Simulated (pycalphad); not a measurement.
Effect of Al content in Mg-Al-Li

CALPHAD calculation (pycalphad, COST 507 light-alloy database (1999)), 1 atm. The data set is of 1999 and partly superseded. Phase fractions are per mole of atoms.

| alloy | liquidus (K) | first solid | solidus (K) | phases at 525 K |
|---|---|---|---|---|
| Mg-0.3538Al-3.973Li (wt.%) | 893 | hcp | 877 | hcp 1.00 |
| Mg-0.5246Al-3.972Li (wt.%) | 893 | hcp | 873 | hcp 1.00 |
| Mg-0.6952Al-3.972Li (wt.%) | 892 | hcp | 869 | hcp 1.00, ALLI under 0.01 |
| Mg-1.049Al-3.97Li (wt.%) | [?] | hcp | [?] | [?] |
| Mg-1.389Al-3.969Li (wt.%) | 889 | hcp | 854 | hcp 0.98, ALLI 0.02 |
| Mg-2.083Al-3.966Li (wt.%) | 885 | hcp | 838 | hcp 0.97, ALLI 0.03 |

Complete the blanks.


- Mg-1.049Al-3.97Li (wt.%), liquidus (K): 890
- Mg-1.049Al-3.97Li (wt.%), solidus (K): 862
- Mg-1.049Al-3.97Li (wt.%), phases at 525 K: hcp 0.99, ALLI 0.01

Database names, with the compositions (at.%) that they take in these runs: ALLI: Li 50 Al 45 Mg 4.
